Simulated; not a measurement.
# Unnamed-code run on KCaCl3 (P1, 10 atoms in the cell): self-consistent single point

Computed with LDA (PW92), default PAW files made with PBE (plane waves; the unnamed code).

Input as run:

Input for the unnamed code:
```yaml
crystal:
  lattice:
    - [7.93419300, 0.00000000, 0.00000000]
    - [-3.96709700, 6.87121300, 0.00000000]
    - [0.00000000, 0.00000000, 6.77859100]
  atoms:
    - { symbol: K, position: [0.33201300, 0.66819700, 0.74795100] }
    - { symbol: K, position: [0.67212300, 0.34017200, 0.25019500] }
    - { symbol: Ca, position: [0.00054200, -0.00406800, -0.00215200] }
    - { symbol: Ca, position: [0.00425600, 0.00363800, 0.49856200] }
    - { symbol: Cl, position: [0.14518300, 0.29020700, 0.24777500] }
    - { symbol: Cl, position: [0.70746500, 0.85353900, 0.24581000] }
    - { symbol: Cl, position: [0.14577700, 0.85162900, 0.25697000] }
    - { symbol: Cl, position: [0.85031800, 0.70672000, 0.75139900] }
    - { symbol: Cl, position: [0.29171500, 0.14655700, 0.75474200] }
    - { symbol: Cl, position: [0.85060800, 0.14341000, 0.74874800] }
kpoints:
  mp_grid:
    grid: [3, 3, 3]
hamiltonian:
  xc: lda
  pseudopotentials:
    kind: paw
scf:
  occupations:
    method: cold
    width: 0.1
output:
  forces: true
  eigenvalues: true
  stress: true
```

Output, abridged:

```
WARN basis.ecutwfc = 420 eV, the default
WARN dft: RAYON_NUM_THREADS=1 ignored (pool sized by the plan → 1); use --threads N
Pseudopotentials: kind: paw
Pseudopotential: K, paw, valence charge 9
Pseudopotential: Ca, paw, valence charge 10
Pseudopotential: Cl, paw, valence charge 7
Crystal: 10 atoms, lattice volume = 369.552 Å³
Basis set: ecut = 420 eV, 7229 PW (Γ)
Bands: 50, of which v1, the nominal top of the filled ones, is band 40 counted from 1 (39 counted from 0)
Symmetry: 1 space group operations
Space group: P1 (ITA 1), of the structure as read, at distance tolerance 7.2e-5 Å
k-points: 14 of 27 (time reversal used)
PAW frozen core: K, regenerated for the run's functional, and the local potential with it
PAW frozen core: Ca, regenerated for the run's functional, and the local potential with it
PAW frozen core: Cl, regenerated for the run's functional, and the local potential with it
Initial density: superposition of atomic densities (neutral atoms: chi_scale 0, normalization atom), corrected by the library's trained network
Initial wavefunctions: pseudopotential atomic-orbital guess
Eigensolver: davidson
Functional: x = slater, c = lda
SCF iter   1: F=—  HF=-12822.689299 eV  |F-HF|=—  |Δ(HF+E_count)|=         —  Δρ=4.82e-3  dr2=7.17e-2  ethr=1.77e-3  ⟨swp⟩=13.0  Hψ=3835  notcnv=0
all-band conjugate gradients solve this SCF's bands
preconditioner: auto → Resta (q_TF=auto, 2.114 Å⁻¹)
SCF iter   2: F=—  HF=-12822.672067 eV  |F-HF|=—  |Δ(HF+E_count)|=   1.72e-2  S|Δr|=    0.00e0  Δρ=2.56e-3  dr2=1.95e-2  ethr=8.97e-5  ⟨swp⟩=2.6  Hψ=1160  notcnv=0
SCF iter   3: F=—  HF=-12822.667706 eV  |F-HF|=—  |Δ(HF+E_count)|=   4.36e-3  S|Δr|=    0.00e0  Δρ=6.01e-4  dr2=3.69e-3  ethr=2.44e-5  ⟨swp⟩=2.0  Hψ=917  notcnv=0
SCF iter   4: F=—  HF=-12822.666752 eV  |F-HF|=—  |Δ(HF+E_count)|=   9.54e-4  S|Δr|=    0.00e0  Δρ=1.74e-4  dr2=2.04e-4  ethr=4.62e-6  ⟨swp⟩=2.0  Hψ=917  notcnv=0
SCF iter   5: F=—  HF=-12822.666751 eV  |F-HF|=—  |Δ(HF+E_count)|=   8.04e-7  S|Δr|=    0.00e0  Δρ=3.69e-5  dr2=9.48e-6  ethr=2.55e-7  ⟨swp⟩=2.0  Hψ=906  notcnv=0
SCF iter   6: F=—  HF=-12822.667086 eV  |F-HF|=—  |Δ(HF+E_count)|=   3.35e-4  S|Δr|=    0.00e0  Δρ=1.54e-5  dr2=1.72e-6  ethr=1.19e-8  ⟨swp⟩=2.0  Hψ=952  notcnv=0  defer=1
SCF iter   7: F=-12822.667086 eV  HF=-12822.667086 eV  |F-HF|=4.03e-9  |Δ(HF+E_count)|=   1.74e-7  S|Δr|=    0.00e0  Δρ=2.77e-6  dr2=5.33e-8  ethr=1.25e-10  ⟨swp⟩=12.1  Hψ=3609  notcnv=0
SCF 1 converged in 7 iterations: F = -12822.667086 eV  dr2 = 5.33e-8
SCF converged after 7 iterations
Stability not checked (fill_not_monotonic)
Free energy (F): -12822.667086 eV
Harris-Foulkes:  -12822.667086 eV  (|F-HF|=4.03e-9)
Internal energy: -12822.667086 eV  (E = F + TS)
E sigma→0 (E₀):  -12822.667086 eV
Fermi energy:    1.909250 eV
Step filling:    the computed levels leave a gap of 4.0254 eV = 40.3 smearing widths
--- Per-component energies (eV) ---
  E_band       = -831.776175
  E_kinetic    = 2032.282595
  E_local      = -6011.191282  (includes V_loc(G=0)·N_el)
  E_nonlocal   = 345.739161
  E_hartree    = 2190.234459
  E_xc         = -1172.851629
  E_vxc        = -1397.104210  (∫ρ·V_xc dr)
  E_paw        = -6869.428510  (= ΣΔE_a)
  E_vpaw       = -181.969007  (= ΣTr[D̂ρ^β])
  E_aug_tail   = 0.000578  (compensation charges beyond the density's cutoff)
  E_ewald      = -3339.676740
  E_core_change = 2.224282  (= ΣΔE_core)
  E_smearing   = 0.000000  (= −TS)
  E_closure    = 0.000000  (closes the sum)
  Σ components = -12822.667086   (vs F -12822.667086, Δ=0.00e0)
--- Forces (eV/Å), atoms counted from 1 ---
  atom   1  K      0.01900236     0.01804168    -0.00205918
  atom   2  K      0.01523713     0.02457412    -0.00694143
  atom   3  Ca    -0.13312999     0.04383244     0.16886842
  atom   4  Ca    -0.20364946    -0.12723046     0.11017790
  atom   5  Cl     0.01025800     0.62064018    -0.04295566
  atom   6  Cl    -0.40274194    -0.26278224     0.10079859
  atom   7  Cl     0.49905019    -0.31401816    -0.11390119
  atom   8  Cl     0.03680259    -0.57147999    -0.13383637
  atom   9  Cl     0.56597338     0.31058226    -0.10009709
  atom  10  Cl    -0.40677502     0.25783647     0.01993338
  max |Σ_I F_I| component: 2.73e-5 eV/Å
--- Stress (GPa, compression-positive) ---
       -0.819336       0.019061      -0.285774
        0.019061      -0.752215       0.058352
       -0.285773       0.058352       0.299860
  P = ⅓ Tr σ = -0.4239 GPa (-4.239 kbar)
  The stress holds the Pulay correction. Without it, at fixed plane waves, as pw.x and ABINIT print it: P = -0.4265 GPa
--- Band table (eV; the first three rows and the last of 14) ---
  k-point 0: bands = ["-37.3565", "-37.3030", "-28.8683", "-28.8643", "-19.0306", "-18.7731", "-18.7701", "-18.6472", "-18.6434", "-18.5393", "-12.9368", "-12.6001", "-12.5905", "-12.5121", "-12.5071", "-12.5030", "-12.5011", "-12.4925", "-12.4913", [...]
  k-point 1: bands = ["-37.3513", "-37.3083", "-28.8683", "-28.8643", "-18.9152", "-18.7456", "-18.7428", "-18.6787", "-18.6733", "-18.6639", "-12.8201", "-12.6119", "-12.5580", "-12.5390", "-12.5058", "-12.4994", "-12.4980", "-12.4937", "-12.4925", [...]
  k-point 2: bands = ["-37.3565", "-37.3030", "-28.8683", "-28.8643", "-19.0305", "-18.7732", "-18.7701", "-18.6472", "-18.6434", "-18.5393", "-12.9344", "-12.6140", "-12.5955", "-12.5265", "-12.5138", "-12.5114", "-12.5074", "-12.4900", "-12.4801", [...]
  k-point 13: bands = ["-37.3513", "-37.3083", "-28.8683", "-28.8643", "-18.9152", "-18.7456", "-18.7429", "-18.6787", "-18.6733", "-18.6639", "-12.8167", "-12.6197", "-12.5778", "-12.5570", "-12.5209", "-12.5177", "-12.5016", "-12.4859", [...]
```

The run converged in 7 iterations.

The starting cell was generated: these elements placed on a structure prototype, without a prior relaxation; it need not be a known phase or ordering of this composition. Its atoms were displaced at random. The unnamed code's pressure includes its estimate of the finite-basis (Pulay) stress.
